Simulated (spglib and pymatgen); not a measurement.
Simulated powder pattern, Co Kα, λ = 1.79026 Å (kinematic, ideal powder, no thermal factors, no anomalous dispersion; the 14 strongest lines at most, above 1 %, up to 2θ = 90°):

| 2θ (°) | I/Imax (%) |
|---|---|
| 24.57 | 69 |
| 31.43 | 100 |
| 40.30 | 70 |
| 50.37 | 13 |
| 55.96 | 37 |
| 60.59 | 41 |
| 62.01 | 35 |
| 65.60 | 14 |
| 71.19 | 16 |
| 78.60 | 21 |
| 79.33 | 1.9 |
| 87.08 | 16 |
| 87.80 | 12 |

Question: To which candidate does the pattern belong?
(A) LuF3, P-3c1 (No. 165), a = b = 6.5755 Å, c = 6.7612 Å, α = β = 90.00°, γ = 120.00°
(B) Lu4C7, P2₁/c (No. 14), a = 3.5834 Å, b = 13.4577 Å, c = 6.2574 Å, α = γ = 90.00°, β = 105.33°
(C) Lu2Zn17, R-3m, hexagonal axes (No. 166), a = b = 8.8061 Å, c = 12.8971 Å, α = β = 90.00°, γ = 120.00°
(D) LuF3, P-3m1 (No. 164), a = b = 3.8159 Å, c = 4.2072 Å, α = β = 90.00°, γ = 120.00°

Answer: D, LuF3, P-3m1 (No. 164), a = b = 3.8159 Å, c = 4.2072 Å, α = β = 90.00°, γ = 120.00°

Other candidates: LuF3, DFT-relaxed, Materials Project mp-1210818; Lu4C7, DFT-relaxed, Materials Project mp-15178; Lu2Zn17, DFT-relaxed, Materials Project mp-30715.

The structure is the DFT-relaxed one (GGA, GGA+U or r2SCAN) of Materials Project entry mp-1207204. By spglib and pymatgen, symprec 0.01 Å.
